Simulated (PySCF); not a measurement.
Computed with PBE-D3(BJ)/def2-TZVP // B3LYP-D3(BJ)/def2-SVP run with PySCF. Isolated molecules, 0 K electronic values unless said otherwise. One relaxed conformer stands for a flexible species; it need not be the lowest. Excitations are Tamm–Dancoff values on a coarser integration grid. The basis has no diffuse functions, so Rydberg states are missing or too high.

Reference species (SMILES): `[Br][Sn]([Br])([Br])[Br]` (neutral, multiplicity 1).

```
Quantity                  Value
----------------------  -------
HOMO–LUMO gap           3.03 eV
S1 excitation (TDA)     3.17 eV
S1 oscillator strength    0.000
```

After one change: the HOMO–LUMO gap rises by 0.62 eV; the S1 excitation (TDA) goes up by 0.61 eV; the S1 oscillator strength hardly moves.

Task: Name the change that produced these shifts. The new species is one of these.
A. `C[CH2][Sn]([CH2]C)([CH2]C)[CH2]C`
B. `C[CH2][Sn]([Br])([Br])[CH2]C` (C–C–Sn–Br torsion 165°, Br–Sn–C–C torsion -58°)
C. `C[CH2][Sn]([Br])([Br])[Br]` (C–C–Sn–Br torsion 60°)

Result: C, `C[CH2][Sn]([Br])([Br])[Br]` (C–C–Sn–Br torsion 60°)
